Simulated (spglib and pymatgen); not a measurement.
Hf3(VGa3)2: a form to analyse

An unreduced description of a crystal follows.

```xyz
22
Lattice="0.0000 0.0000 -7.7963 5.3801 -8.8341 7.7963 0.0000 -8.8341 -7.7963" Properties=species:S:1:pos:R:3 pbc="T T T"
Ga     1.5581    -5.8822    -1.2118
Ga     0.2693    -5.8822    -6.4635
Ga     1.5581    -8.6409    -4.3605
Ga     0.1568    -1.4651    -5.8401
Ga     4.2482   -13.0580    -0.1467
Ga     4.2482   -14.7162    -2.7615
Ga     4.2482    -7.5404    -0.1467
Ga     4.2482   -10.2992    -3.2954
Ga     1.5581    -3.1234    -4.3605
Ga     1.5581   -10.2992    -9.5420
Ga     2.8469    -5.8822     1.3329
Ga     2.9593   -10.2992    -5.8401
Hf     1.5581    -5.8822    -3.9498
Hf     4.2482   -10.2992    -0.5574
Hf     1.5581    -8.3583    -7.3633
Hf     4.2482   -12.7754    -4.9402
Hf     1.5581    -3.4060     0.4330
Hf     4.2482    -7.8230     2.8561
V      2.9031    -8.0907    -2.2536
V      0.2131    -8.0907   -10.0499
V      2.9031   -12.5077   -10.0499
V      0.2131    -3.6736   -10.0499
```

Question: Find the space group, the conventional cell and the occupied Wyckoff positions.

Answer: Orthorhombic, point group mmm, Pearson symbol oP22; the primitive cell holds 22 atoms. Sites, in one of the equivalent choices of origin:

Space group Pmmn, origin choice 1 (No. 59); a = 5.3801 Å, b = 8.8341 Å, c = 7.7963 Å, α = 90.00°, β = 90.00°, γ = 90.00°

```csv
atom,site,symmetry,x,y,z
Hf,4e,m..,0.0000,0.2803,0.1554
Hf,2a,mm2,0.0000,0.0000,0.7176
V,4d,-1,0.2500,0.2500,0.5000
Ga,4e,m..,0.5000,0.1877,0.2298
Ga,2a,mm2,0.0000,0.0000,0.3664
Ga,2b,mm2,0.0000,0.5000,0.4348
Ga,4f,.m.,0.2395,0.0000,0.0400
```

Structure: Materials Project mp-1191713, relaxed with DFT. Analysis: spglib and pymatgen, 0.01 Å.
